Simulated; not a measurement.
The gradient vanishes at this geometry of C2Ti2.

```xyz
4

Ti     0.0069    -0.3162    -1.6242
C     -0.0179     0.8241    -0.0171
Ti     0.0252    -1.1631     0.3832
C     -0.0142     0.6552     1.2581
```
Charge 0, spin multiplicity 1.

### Question
A frequency calculation with PBE0-D3(BJ)/def2-TZVP, restricted as run follows. What does it show?

### Answer
Minimum. Harmonic wavenumbers (cm⁻¹): 300, 327, 454, 548, 690, 1694. The finite-difference Hessian keeps the D3 coordination weights fixed.  The multiplicity was held at 1; other spin states were not compared, and one may lie lower.
